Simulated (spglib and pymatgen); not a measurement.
Sm(GeRu)2 in I4/mmm

Space group I4/mmm (No. 139); a = b = 4.2576 Å, c = 9.9445 Å, α = β = γ = 90.00°

```json
[
 {"atom": "Sm", "site": "2a", "symmetry": "4/mmm", "x": "0.0000", "y": "0.0000", "z": "0.0000"},
 {"atom": "Ge", "site": "4e", "symmetry": "4mm", "x": "0.0000", "y": "0.0000", "z": "0.3675"},
 {"atom": "Ru", "site": "4d", "symmetry": "-4m2", "x": "0.0000", "y": "0.5000", "z": "0.2500"}
]
```

Q: Describe the stacking of atomic layers parallel to (110) and the surface mesh of an ideal cut.

A: Surface mesh 5.813 Å × 5.813 Å, angle 117.6°, area 29.94 Å². The stacking repeats (up to a lateral shift) every 3.011 Å. Layers (atoms within 0.1 Å grouped), per mesh:

```tsv
layer	height (Å)	atoms	gap to next (Å)
1	0.00	Ru2	1.51
2	1.51	Ge2 Sm	1.51
```

Structure: Materials Project mp-21224, relaxed with DFT. By spglib and pymatgen, symprec 0.01 Å.
